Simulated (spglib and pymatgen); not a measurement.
```yaml
crystal:
  lattice:
    - [6.14233, 0.00000, 0.00000]
    - [0.00000, 3.57091, 0.00000]
    - [-2.87276, 0.00000, 7.25706]
  atoms:
    - { symbol: Na, position: [0.65081, 0.50000, 0.49553] }
    - { symbol: V, position: [0.97807, 0.00000, 0.00650] }
    - { symbol: V, position: [0.53064, 0.50000, 0.99347] }
    - { symbol: Se, position: [0.56564, 0.00000, 0.77918] }
    - { symbol: Se, position: [0.08508, 0.50000, 0.81399] }
    - { symbol: Se, position: [0.42035, 0.00000, 0.18575] }
    - { symbol: Se, position: [0.93451, 0.50000, 0.22087] }
```

Give the reciprocal lattice vectors (with 2π) and the volume of the Brillouin zone.

rows in 1/Å:
```
1.0229  0.0000  0.4049
0.0000  1.7595  0.0000
0.0000  0.0000  0.8658
```

Zone volume 1.558 Å⁻³.

Reduce the Γ-centred 4×6×4 Monkhorst–Pack mesh by symmetry and time reversal: how many points are left?

40 of 96.

The structure is the DFT-relaxed one (GGA, GGA+U or r2SCAN) of Materials Project entry mp-1221454. (spglib and pymatgen; tolerance 0.01 Å.)
